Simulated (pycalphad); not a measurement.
CALPHAD calculation (pycalphad, COST 507 light-alloy database (1999)), 1 atm. These are 1990s assessments: newer ones move some temperatures and phases. Kinetics are ignored, which matters at the lower temperatures.

Molar enthalpy of Nb-34.09Ti (wt.%) in equilibrium (SER reference):

```tsv
T (K)	H (kJ/mol)	phases
3000	120.52	LIQUID
2850	113.92	LIQUID
2700	107.32	LIQUID
2550	100.83	LIQUID
2400	94.46	LIQUID
2350	92.36	LIQUID
2250	74.74	BCC_A2 + LIQUID
2200	64.70	BCC_A2
2150	62.78	BCC_A2
2100	60.89	BCC_A2
1950	55.39	BCC_A2
1800	50.16	BCC_A2
1650	45.16	BCC_A2
1500	40.38	BCC_A2
1350	35.79	BCC_A2
1200	31.34	BCC_A2
1050	27.01	BCC_A2
900	22.79	BCC_A2
750	13.74	BCC_A2 + HCP_A3
600	8.38	BCC_A2 + HCP_A3
```

Cooling from 2350 K to 2200 K, across the freezing range, releases 27.7 kJ/mol, or 393 J/g. The slope is 42 J/(mol K) in the liquid and 38 J/(mol K) just below the solidus, where it includes any heat of precipitation. Liquidus 2319 K, solidus 2205 K. Changes were sought between steps of 50 K, so a narrower field can be missed.

BCC_A2 is bcc; HCP_A3 is hcp.
